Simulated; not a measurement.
We look at the formation energy of CoO (wurtzite, P6₃mc) from the elements. Reaction: Co (hcp) + 1/2 O2 (gas) → CoO (wurtzite). The sign is products less reactants. The value is per atom of the solid.

CoO (wurtzite, P6₃mc), 4 atoms in the cell, strained: lattice held at the given values; this is a cell whose start was taken from, or built on, an entry of a structure database, and that this text hasn't matched to a measured one; spin state with PBE: moments up on 1 and down on 1 atoms, net moment 0.0 μB a cell, k-point mesh 11×11×6 on the run's own vectors.
```yaml
crystal:
  lattice:
    - [3.19765, 0.00000, 0.00000]
    - [-1.59882, 2.76925, 0.00000]
    - [0.00000, 0.00000, 5.22871]
  atoms:
    - { symbol: Co, position: [0.00000, 0.00000, 0.00517] }
    - { symbol: Co, position: [0.33333, 0.66667, 0.50511] }
    - { symbol: O, position: [0.00000, 0.00000, 0.36983] }
    - { symbol: O, position: [0.33333, 0.66667, 0.86988] }
```
Directions of the spins with PBE, in the order of the atoms (0 for none): + - 0 0.

Co (hcp, P6₃/mmc), 2 atoms in the cell; spin state with PBE: parallel moments, net moment 3.2 μB a cell, k-point mesh 30×30×16 on the run's own vectors. Conventional cell: a = b = 2.493 Å, c = 4.037 Å, α = β = 90.00°, γ = 120.00°.

An isolated O2 molecule (triplet) in a box of 11 × 11 × 13 Å.

Computed with an electronic-structure code (plane waves, PAW), the program's default PAW set, cutoff 420 eV, 500 eV for r2SCAN. The structures are at rest with PBE, within the held lattices; other levels are single points on them. Neutral cells; Fermi-Dirac smearing of at most 0.10 eV in the solids, energies taken to zero width. The lattices are those relaxed with PBE or held as stated, so at other levels the solids can be strained, which adds to the spread. A dispersion term (D3(BJ), or D4 for r2SCAN) was computed beside these levels and is taken off wherever the name lacks it. The PAW files were made for PBE and serve at the other functionals too. Space groups of crystals are read within 0.01 Å. Nuclei at rest; no vibrational terms. No Hubbard U is applied. No search over spin orders was made beyond those shown. The state moves with the level: Co (hcp) has a net moment of 3.5 μB with r2SCAN and 3.2 μB with PBE.

Problem. Estimate the value that PBE returns for this input.

Solution. -0.66 eV/atom, for Co (hcp) + 1/2 O2 (gas) → CoO (wurtzite).

Problem. How does the value move with the functional?

Solution. 
| Level | value (eV/atom) | less PBE |
|---|---|---|
| r2SCAN | -1.10 | -0.44 |

The levels shown span 0.44 eV/atom, from r2SCAN (-1.10) to PBE (-0.66).

The program is a code for electronic structure.
